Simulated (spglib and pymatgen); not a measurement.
Space group Fm-3m (No. 225); a = b = c = 17.924 Å, α = β = γ = 90.00°

```tsv
atom	site	symmetry	x	y	z
Na	32f	.3m	0.3285	0.3285	0.3285
Na	24d	m.mm	0.0000	0.2500	0.2500
Ba	32f	.3m	0.1061	0.1061	0.1061
Ba	24e	4m.m	0.0000	0.0000	0.2861
Ca	4a	m-3m	0.0000	0.0000	0.0000
N	24e	4m.m	0.0000	0.0000	0.1440
```

Which lines does a powder of this crystal give with Co Kα radiation (λ = 1.79026 Å)?

Simulated powder pattern, Co Kα, λ = 1.79026 Å (kinematic, ideal powder, no thermal factors, no anomalous dispersion; the 30 strongest lines at most, above 1 %, up to 2θ = 90°):

```tsv
2θ (°)	I/Imax (%)	hkl
9.92	70	(111)
11.46	50	(200)
19.92	27	(222)
25.15	16	(331)
28.32	21	(422)
30.08	96	(511)+(333)
32.82	100	(440)
34.37	12	(531)
42.22	33	(640)
45.11	28	(731)+(553)
47.10	10	(800)
48.26	7.9	(733)
50.14	15	(660)+(822)
51.25	22	(555)+(751)
54.13	5.0	(911)+(753)
56.90	8.8	(931)
58.59	12	(844)
59.59	8.0	(771)+(933)
59.92	11	(10 0 0)+(860)
61.23	5.9	(862)+(10 2 0)
62.21	44	(951)+(773)
65.08	5.3	(864)+(10 4 0)
70.03	14	(10 4 4)+(882)
74.53	6.6	(11 5 1)+(777)
76.01	13	(10 6 4)+(12 2 2)
79.52	7.6	(10 8 0)+(12 4 2)
81.54	5.6	(13 1 1)+(993)
83.85	7.3	(11 7 3)+(13 3 1)
86.14	16	(995)+(13 3 3)
89.86	6.6	(10 10 0)+(10 8 6)
```

The structure is the DFT-relaxed one (GGA, GGA+U or r2SCAN) of Materials Project entry mp-6645. Analysis: spglib and pymatgen, 0.01 Å.
